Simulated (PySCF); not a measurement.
Gas-phase reaction: 3 BH2F + 2 O3 + 3 BF3 → 6 BF2OH

Energies from PySCF (xtb for GFN2), thermal terms from the rigid-rotor harmonic-oscillator model, ideal gas at 1 bar. † marks an energy on the PBE0/def2-TZVP geometry and frequencies; other levels use their own. CCSD(T) freezes the core. All species are closed-shell singlets. BH2F, BF2OH: computed as isolated molecules; such fragments, hydroxides, amides, oligomers or adducts are transient or little studied in the gas. CCSD(T) isn't extrapolated to the basis-set limit. Strong static correlation: O3. Warning, large T1 diagnostic: O3 (CCSD(T)/def2-TZVPP†).

| level | ΔH°(298 K), kJ |
|---|---|
| CCSD(T)/def2-TZVPP† | ___ |
| GFN2-xTB | -2201 |
| HF/def2-TZVP† | -2846 |
| PBE/def2-TZVP† | -2323 |
| LDA/def2-TZVP† | ___ |

Problem. Fill in the missing entries.

Solution. 
- CCSD(T)/def2-TZVPP†, ΔH°(298 K), kJ: -2519
- LDA/def2-TZVP†, ΔH°(298 K), kJ: -2510
